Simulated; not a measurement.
A self-consistent single point of Na₃La (Fm-3m, 4 atoms in the cell) with the unnamed code

Method: PBEsol, PAW files made with PBE (plane waves; the unnamed code).

Input:

Input for a build of the unnamed code from before 0.2:
```yaml
crystal:
  lattice:
    - [0.000000, 4.181065, 4.181065]
    - [4.181065, 0.000000, 4.181065]
    - [4.181065, 4.181065, 0.000000]
  atoms:
    - { symbol: Na, position_ang: [2.090533, 2.090533, 2.090533] }
    - { symbol: Na, position_ang: [6.271598, 6.271598, 6.271598] }
    - { symbol: Na, position_ang: [4.181065, 4.181065, 4.181065] }
    - { symbol: La, position_ang: [0.000000, 0.000000, 0.000000] }
basis:
  ecutwfc: 420.0 eV
kpoints:
  mp_grid:
    grid: [5, 5, 5]
hamiltonian:
  xc: pbesol
  pseudopotentials:
    paw: { folder: ./paw }
    kind: paw
scf:
  occupations:
    method: fermi_dirac
    width: 0.1 eV
output:
  forces: true
  eigenvalues: true
  stress: true
```

Output (repeated stretches shortened):

```
WARN dft: RAYON_NUM_THREADS=1 ignored (pool sized by the plan → 1); use --threads N
scf.n_bands auto-derived: 24, from the close of a first SCF at 23 (N_el = 38.0; filled up to band 19; 23 by the electrons, moments and atoms)
Pseudopotentials: kind: paw
Pseudopotential: Na, paw, valence charge 9
Pseudopotential: La, paw, valence charge 11
Crystal: 4 atoms, lattice volume = 146.181 Å³
Basis set: ecut = 420 eV, 2837 PW (Γ), exchange–correlation on 80×80×80 points (8 copies of the dense FFT grid, shifted against one another)
Bands: 23, of which v1, the nominal top of the filled ones, is band 19 counted from 1 (18 counted from 0)
Symmetry: 48 space group operations
Space group: Fm-3m (ITA 225), of the structure as read, at distance tolerance 5.3e-5 Å
k-points: 10 of 125
PAW frozen core: Na, regenerated for the run's functional, and the local potential with it
PAW frozen core: La, regenerated for the run's functional, and the local potential with it
Initial density: superposition of atomic densities (chi_scale 0.1, normalization cell, long waves kept (reshape's long-wave potential 0.00 eV rms))
Initial wavefunctions: pseudopotential atomic-orbital guess
Eigensolver: davidson
Functional: x = pbesol(κ = 0.804, μ = 0.12345679012345678), c = pbesol(β = 0.046)
SCF iter   1: F=—  HF=-10587.820324 eV  |F-HF|=—  |Δ(HF+E_count)|=         —  Δρ=1.05e-2  dr2=2.67e-1  ethr=3.10e-3  ⟨swp⟩=4.1  Hψ=860  notcnv=0
all-band conjugate gradients solve this SCF's bands
preconditioner: auto → Kerker (q_TF=auto, 2.180 Å⁻¹)
SCF iter   2: F=—  HF=-10587.768273 eV  |F-HF|=—  |Δ(HF+E_count)|=   5.21e-2  Δρ=5.21e-3  dr2=7.22e-2  ethr=7.02e-4  ⟨swp⟩=3.3  Hψ=372  notcnv=0  defer=1
SCF iter   3: F=—  HF=-10587.761974 eV  |F-HF|=—  |Δ(HF+E_count)|=   6.30e-3  Δρ=4.97e-3  dr2=4.09e-2  ethr=1.90e-4  ⟨swp⟩=2.6  Hψ=654  notcnv=0
SCF iter   4: F=—  HF=-10587.782236 eV  |F-HF|=—  |Δ(HF+E_count)|=   2.03e-2  Δρ=6.45e-3  dr2=7.70e-2  ethr=1.08e-4  ⟨swp⟩=2.7  Hψ=671  notcnv=0
SCF iter   5: F=—  HF=-10587.772710 eV  |F-HF|=—  |Δ(HF+E_count)|=   9.53e-3  Δρ=5.32e-3  dr2=5.51e-2  ethr=1.08e-4  ⟨swp⟩=1.8  Hψ=257  notcnv=0
SCF iter   6: F=—  HF=-10587.758847 eV  |F-HF|=—  |Δ(HF+E_count)|=   1.39e-2  Δρ=2.26e-3  dr2=9.56e-3  ethr=1.08e-4  ⟨swp⟩=2.0  Hψ=337  notcnv=0
SCF iter   7: F=—  HF=-10587.757096 eV  |F-HF|=—  |Δ(HF+E_count)|=   1.75e-3  Δρ=7.46e-4  dr2=1.19e-3  ethr=2.52e-5  ⟨swp⟩=2.1  Hψ=469  notcnv=0
SCF iter   8: F=—  HF=-10587.756946 eV  |F-HF|=—  |Δ(HF+E_count)|=   1.50e-4  Δρ=3.04e-4  dr2=2.14e-4  ethr=3.13e-6  ⟨swp⟩=1.9  Hψ=275  notcnv=0
SCF iter   9: F=—  HF=-10587.756937 eV  |F-HF|=—  |Δ(HF+E_count)|=   8.90e-6  Δρ=2.27e-4  dr2=8.31e-5  ethr=5.63e-7  ⟨swp⟩=2.2  Hψ=288  notcnv=0
SCF iter  10: F=—  HF=-10587.756925 eV  |F-HF|=—  |Δ(HF+E_count)|=   1.18e-5  Δρ=6.90e-6  dr2=5.80e-8  ethr=2.63e-10  ⟨swp⟩=6.5  Hψ=1372  notcnv=0
SCF iter  11: F=-10587.756925 eV  HF=-10587.756925 eV  |F-HF|=7.87e-9  |Δ(HF+E_count)|=   2.22e-8  Δρ=1.89e-6  dr2=1.15e-8  ethr=1.53e-10  ⟨swp⟩=3.1  Hψ=1026  notcnv=0
SCF 1, on 23 bands, converged in 11 iterations: F = -10587.756925 eV; the run's SCF on all bands comes behind
The result of the SCF on 23 bands, without a stress, told ahead of the SCF on all bands, whose result is the run's:
SCF converged after 11 iterations
Free energy (F): -10587.756925 eV
Harris-Foulkes:  -10587.756925 eV  (|F-HF|=7.87e-9)
Internal energy: -10587.597106 eV  (E = F + TS)
E sigma→0 (E₀):  -10587.677016 eV
Entropy (-TS):   -0.159819 eV (-39.955 meV/atom)
Fermi energy:    3.948864 eV
--- Per-component energies (eV) ---
  E_band       = -774.325914
  E_kinetic    = 522.099487
  E_local      = -5101.905927  (includes V_loc(G=0)·N_el)
  E_nonlocal   = 926.065994
  E_hartree    = 1764.311785
  E_xc         = -246.371283
  E_vxc        = -279.781668  (∫ρ·V_xc dr)
  E_paw        = -6180.297367  (= ΣΔE_a)
  E_vpaw       = -369.428948  (= ΣTr[D̂ρ^β])
  E_aug_tail   = 0.000042  (compensation charges beyond the density's cutoff)
  E_ewald      = -2271.832955
  E_core_change = 0.333118  (= ΣΔE_core)
  E_smearing   = -0.159819  (= −TS)
  E_closure    = 0.000000  (closes the sum)
  Σ components = -10587.756925   (vs F -10587.756925, Δ=0.00e0)
--- Forces (eV/Å), atoms counted from 1 ---
  atom   1  Na     0.00000000    -0.00000000    -0.00000000
   [... zero for the other atoms too ...]
  max |Σ_I F_I| component: 1.62e-17 eV/Å
--- Band table (eV; the first three rows and the last of 10) ---
  k-point 0: bands = ["-48.0267", "-48.0109", "-48.0106", "-30.0523", "-20.1202", "-20.1202", "-20.1202", "-20.1090", "-20.1090", "-20.1090", "-20.0978", "-20.0978", "-20.0978", "-13.6448", "-13.6448", "-13.6448", "0.6430", "4.0544", "4.0544", [...]
  k-point 1: bands = ["-48.0267", "-48.0109", "-48.0107", "-30.0522", "-20.1213", "-20.1213", "-20.1210", "-20.1080", "-20.1080", "-20.1064", "-20.0995", "-20.0977", "-20.0977", "-13.6487", "-13.6453", "-13.6453", "0.9473", "3.7394", "4.1174", [...]
  k-point 2: bands = ["-48.0267", "-48.0109", "-48.0108", "-30.0521", "-20.1227", "-20.1227", "-20.1205", "-20.1069", "-20.1069", "-20.1057", "-20.1007", "-20.0975", "-20.0975", "-13.6551", "-13.6461", "-13.6461", "1.7607", "2.9775", "4.0311", [...]
   [... lines left out ...]
Crystal: 4 atoms, lattice volume = 146.181 Å³
preconditioner: auto → Kerker (q_TF=auto, 2.180 Å⁻¹)
Free energy (F): -10587.758286 eV
Fermi energy:    3.949825 eV
   [... lines left out ...]
--- Stress (GPa, compression-positive) ---
       -0.423252      -0.000000      -0.000000
        0.000000      -0.423252      -0.000000
        0.000000       0.000000      -0.423252
  P = ⅓ Tr σ = -0.4233 GPa (-4.233 kbar)
  The stress holds the Pulay correction. Without it, at fixed plane waves, as pw.x and ABINIT print it: P = -0.4251 GPa
--- Band table (eV; the first three rows and the last of 10) ---
  k-point 0: bands = ["-48.0268", "-48.0115", "-48.0113", "-30.0386", "-20.1204", "-20.1204", "-20.1204", "-20.1096", "-20.1096", "-20.1096", "-20.0982", "-20.0982", "-20.0982", "-13.6343", "-13.6343", "-13.6343", "0.6432", "4.0567", "4.0567", [...]
  k-point 1: bands = ["-48.0268", "-48.0115", "-48.0113", "-30.0386", "-20.1215", "-20.1215", "-20.1213", "-20.1086", "-20.1086", "-20.1070", "-20.1000", "-20.0981", "-20.0981", "-13.6382", "-13.6348", "-13.6348", "0.9475", "3.7413", "4.1202", [...]
  k-point 2: bands = ["-48.0267", "-48.0115", "-48.0114", "-30.0385", "-20.1230", "-20.1230", "-20.1208", "-20.1075", "-20.1075", "-20.1063", "-20.1011", "-20.0979", "-20.0979", "-13.6446", "-13.6356", "-13.6356", "1.7610", "2.9780", "4.0333", [...]
  k-point 9: bands = ["-48.0267", "-48.0115", "-48.0114", "-30.0384", "-20.1260", "-20.1231", "-20.1202", "-20.1099", "-20.1044", "-20.1038", "-20.1012", "-20.0987", "-20.0979", "-13.6430", "-13.6400", "-13.6372", "2.4438", "3.2719", "3.2872", [...]
```

The run converged in 17 iterations.

The starting cell comes from a database of computed structures (which also holds hypothetical and non-ambient phases and stackings), without a prior relaxation at this level. The unnamed code's pressure includes its estimate of the finite-basis (Pulay) stress.
